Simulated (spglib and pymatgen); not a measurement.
La3(GaRh)2: a form to analyse

```cif
data_Ga8La12Rh8
_chemical_formula_sum 'La12 Ga8 Rh8'
_space_group_name_H-M_alt 'Pbcm'
_space_group_IT_number 57
_space_group_name_Hall '-P 2c 2b'
_cell_length_a 5.77378
_cell_length_b 8.25682
_cell_length_c 13.80300
_cell_angle_alpha 90.000
_cell_angle_beta 90.000
_cell_angle_gamma 90.000
loop_
_space_group_symop_operation_xyz
  'x, y, z'
  '-x, -y, -z'
  '-x, -y, z+1/2'
  'x, y, -z+1/2'
  'x, -y+1/2, -z'
  '-x, y+1/2, z'
  '-x, y+1/2, -z+1/2'
  'x, -y+1/2, z+1/2'
loop_
_atom_site_label
_atom_site_type_symbol
_atom_site_symmetry_multiplicity
_atom_site_Wyckoff_symbol
_atom_site_fract_x
_atom_site_fract_y
_atom_site_fract_z
_atom_site_occupancy
La1 La 4 d 0.63539 0.26246 0.25000 1
La2 La 8 e 0.15467 0.40167 0.09603 1
Ga1 Ga 4 d 0.14246 0.11019 0.25000 1
Ga2 Ga 4 c 0.62816 0.25000 0.00000 1
Rh1 Rh 8 e 0.35934 0.02985 0.08892 1
```

**Question.** Compute the powder pattern for Cu Kα radiation (λ = 1.54184 Å).

**Answer.** Simulated powder pattern, Cu Kα, λ = 1.54184 Å (kinematic, ideal powder, no thermal factors, no anomalous dispersion; the 30 strongest lines at most, above 1 %, up to 2θ = 90°):

| 2θ (°) | I/Imax (%) | hkl |
|---|---|---|
| 22.79 | 9.4 | (112) |
| 25.14 | 21 | (022) |
| 29.06 | 25 | (023) |
| 32.10 | 44 | (114) |
| 32.87 | 49 | (210) |
| 33.02 | 46 | (123) |
| 33.52 | 23 | (211) |
| 33.86 | 51 | (024) |
| 36.15 | 75 | (130) |
| 37.37 | 19 | (124) |
| 38.39 | 100 | (213) |
| 39.16 | 40 | (006) |
| 41.30 | 25 | (133) |
| 42.26 | 11 | (214) |
| 45.12 | 8.0 | (026) |
| 46.73 | 22 | (140) |
| 53.08 | 15 | (234)+(008) |
| 54.35 | 24 | (136) |
| 56.41 | 24 | (323) |
| 57.71 | 11 | (217) |
| 58.52 | 8.8 | (330)+(151) |
| 61.82 | 13 | (153) |
| 62.56 | 8.9 | (146) |
| 63.85 | 8.4 | (218) |
| 64.56 | 12 | (400) |
| 66.41 | 15 | (340) |
| 70.45 | 12 | (219) |
| 74.93 | 8.3 | (424) |
| 79.89 | 11 | (346) |
| 89.82 | 11 | (270) |

Structure: Materials Project mp-1211591, relaxed with DFT. Analysis: spglib and pymatgen, 0.01 Å.
